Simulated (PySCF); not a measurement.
Gas-phase reaction: SiH2 + 2 O + 2 OH ⇌ Si(OH)4

Energies from PySCF, thermal terms from the rigid-rotor harmonic-oscillator model, ideal gas at 1 bar. † marks an energy on the PBE0/def2-TZVP geometry and frequencies. MP2 freezes the core. Open shells (unrestricted): O (multiplicity 3, electronic degeneracy 9), OH (multiplicity 2, electronic degeneracy 4); the rest are closed-shell singlets. Spin-orbit splitting is ignored; it lowers the true energy and changes the entropy of O, OH. MP2 isn't extrapolated to the basis-set limit; its ΔH°(298 K) is -2097.4 kJ in def2-SVP and -2264.7 kJ in def2-TZVPP. The harmonic model lacks anharmonicity and excited electronic states, which grow with temperature; levels with a mode under 35 cm⁻¹ are left out. Internal rotation in Si(OH)4 is treated as a harmonic vibration of one conformer, which makes the entropy rough.

```
level               ΔE electronic, kJ  ΔH°(298 K), kJ  ΔS°(298 K), J/K  ΔG°(800 K), kJ
------------------  -----------------  --------------  ---------------  --------------
BLYP/def2-TZVP†                 -2148           -2089             -570           -1632
MP2/def2-TZVPP†                 -2324           -2265             -570           -1808
PBE/def2-TZVP†                  -2240           -2181             -570           -1724
r2SCAN/def2-TZVP†               -2220           -2161             -570           -1704
ωB97M-V/def2-TZVP†              -2215           -2156             -570           -1699
ωB97X-V/def2-TZVP†              -2206           -2147             -570           -1691
```
ΔH° is lowest at MP2/def2-TZVPP† and highest at BLYP/def2-TZVP†. No reference value is set beside these.
